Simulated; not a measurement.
Breaking a bond: Be₂, singlet.

RCCSD(T) = CCSD(T) on RHF/aug-cc-pVDZ, frozen core; MRCISD+Q = FIC MRCISD+Q on CASSCF(4,8)/aug-cc-pVDZ, frozen core; NEVPT4(SD) = FIC NEVPT4(SD) on CASSCF(4,8)/aug-cc-pVDZ, frozen core; RCCSDT = unnamed code with CCSDT on RHF/aug-cc-pVDZ, frozen core; RCCSDT(Q) = CCSDT(Q) on RHF/aug-cc-pVDZ, frozen core; RKS-B3LYP = restricted B3LYP/aug-cc-pVDZ run with an electronic-structure code; UKS-B3LYP = unrestricted B3LYP/aug-cc-pVDZ; RKS-CAM-B3LYP = restricted CAM-B3LYP/aug-cc-pVDZ; UKS-CAM-B3LYP = unrestricted CAM-B3LYP/aug-cc-pVDZ; RKS-PBE = restricted PBE/aug-cc-pVDZ; UKS-PBE = unnamed code with unrestricted PBE/aug-cc-pVDZ; FCI = full CI/aug-cc-pVDZ, frozen core run with an electronic-structure code.

All curves are set to zero at 2.59 Å and compared with full CI in the same basis at 2.59, 2.68, 2.75, 2.90, 3.09, 3.42, 3.76, 4.16, 4.52, 5.10, 5.46, 6.19, 6.84, 7.39 Å.

Task: Which method stays most parallel to full CI over these points, and which least?

Result: RCCSDT(Q) has the smallest spread and RKS-PBE the largest. In order (kJ/mol): RCCSDT(Q) 0.26, RCCSDT 0.73, MRCISD+Q 1.36, NEVPT4(SD) 2.20, RCCSD(T) 2.86, RKS-CAM-B3LYP 3.76, UKS-CAM-B3LYP 6.12, RKS-B3LYP 15.25, UKS-B3LYP 15.35, UKS-PBE 36.25, RKS-PBE 36.25.

Errors against full CI at some of the points (kJ/mol):

```json
[
 {"method": "RCCSDT(Q)", "3.09 Å": "-0.1", "3.76 Å": "-0.2", "5.10 Å": "-0.2", "6.19 Å": "-0.3", "7.39 Å": "-0.3"},
 {"method": "RCCSDT", "3.09 Å": "-0.4", "3.76 Å": "-0.6", "5.10 Å": "-0.7", "6.19 Å": "-0.7", "7.39 Å": "-0.7"},
 {"method": "MRCISD+Q", "3.09 Å": "-0.2", "3.76 Å": "-0.9", "5.10 Å": "-1.3", "6.19 Å": "-1.3", "7.39 Å": "-1.3"},
 {"method": "NEVPT4(SD)", "3.09 Å": "-0.7", "3.76 Å": "-1.5", "5.10 Å": "-2.1", "6.19 Å": "-2.2", "7.39 Å": "-2.2"},
 {"method": "RCCSD(T)", "3.09 Å": "-1.3", "3.76 Å": "-2.2", "5.10 Å": "-2.8", "6.19 Å": "-2.8", "7.39 Å": "-2.9"},
 {"method": "RKS-CAM-B3LYP", "3.09 Å": "-0.4", "3.76 Å": "2.2", "5.10 Å": "2.7", "6.19 Å": "2.1", "7.39 Å": "1.8"},
 {"method": "UKS-CAM-B3LYP", "3.09 Å": "2.8", "3.76 Å": "5.4", "5.10 Å": "5.9", "6.19 Å": "5.3", "7.39 Å": "5.1"},
 {"method": "RKS-B3LYP", "3.09 Å": "6.2", "3.76 Å": "13.2", "5.10 Å": "15.1", "6.19 Å": "14.4", "7.39 Å": "14.1"},
 {"method": "UKS-B3LYP", "3.09 Å": "6.3", "3.76 Å": "13.3", "5.10 Å": "15.2", "6.19 Å": "14.5", "7.39 Å": "14.2"},
 {"method": "UKS-PBE", "3.09 Å": "13.6", "3.76 Å": "28.9", "5.10 Å": "36.0", "6.19 Å": "36.2", "7.39 Å": "36.3"},
 {"method": "RKS-PBE", "3.09 Å": "13.6", "3.76 Å": "28.9", "5.10 Å": "36.0", "6.19 Å": "36.2", "7.39 Å": "36.3"}
]
```

The unrestricted determinant behind UKS-B3LYP is spin-contaminated at 1.89 to 2.59 Å (<S²> up to 0.7, against 0.00 for a pure singlet). The unrestricted determinant behind UKS-CAM-B3LYP is spin-contaminated at 1.89 to 2.75 Å (<S²> up to 0.8, against 0.00 for a pure singlet). The unrestricted determinant behind UKS-PBE is spin-contaminated at 1.89 to 2.52 Å (<S²> up to 0.7, against 0.00 for a pure singlet). Also computed but left out beside FCI, since their determinant holds another spin at the minimum (<S²> over 0.7 above the pure value): UHF, UMP2, UCCSDT, UCCSDT(Q), UMP2/3-21G.
